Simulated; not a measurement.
The pair A = PH3 (SMILES P) (first 4 atoms), B = CH3F (SMILES CF); geometry from B3LYP-D3(BJ)/def2-TZVP.
(charge 0, multiplicity 1):
```xyz
9

P      0.10380    -0.20556     0.89615
H      0.19239    -0.25240    -0.51976
H      0.45155     1.16546     0.96856
H      1.43429    -0.65060     1.09010
C     -0.23257    -0.14384     4.62570
F      0.85594     0.40497     3.95120
H     -0.91889    -0.56334     3.89022
H      0.13070    -0.92390     5.29548
H     -0.72235     0.64594     5.19616
```

Frozen-core correlation. MP2 and its Hartree–Fock in aug-cc-pV(Q+d)Z are density fitted.

Run with an electronic-structure code (Gaussian basis) for Hartree–Fock, density functionals and correlated methods.

Total energies (hartree), monomers frozen at their geometry in the pair:

```
structure              B3LYP/def2-TZVPPD  MP2/aug-cc-pV(Q+d)Z  CCSD(T)/aug-cc-pV(D+d)Z
---------------------  -----------------  -------------------  -----------------------
AB                          -482.9882404         -482.2613922             -482.1040967
A in the pair's basis       -343.1778399         -342.6775567             -342.6549430
B in the pair's basis       -139.8099135         -139.5811800             -139.4471109
A                           -343.1777688         -342.6774531             -342.6543224
B                           -139.8098778         -139.5810521             -139.4466469
```

Problem. Work out the interaction energy without and with the counterpoise correction, and the superposition error, for each level.

Solution. 
E(AB) − E(A) − E(B), times 627.509 kcal/mol, with the monomers in their own basis and then in the pair's basis:
- B3LYP/def2-TZVPPD: -0.37 uncorrected, -0.31 corrected; the monomers gain 0.07 kcal/mol from borrowed functions
- MP2/aug-cc-pV(Q+d)Z: -1.81 uncorrected, -1.67 corrected; the monomers gain 0.15 kcal/mol from borrowed functions
- CCSD(T)/aug-cc-pV(D+d)Z: -1.96 uncorrected, -1.28 corrected; the monomers gain 0.68 kcal/mol from borrowed functions

The program is a quantum-chemistry and plane-wave code.
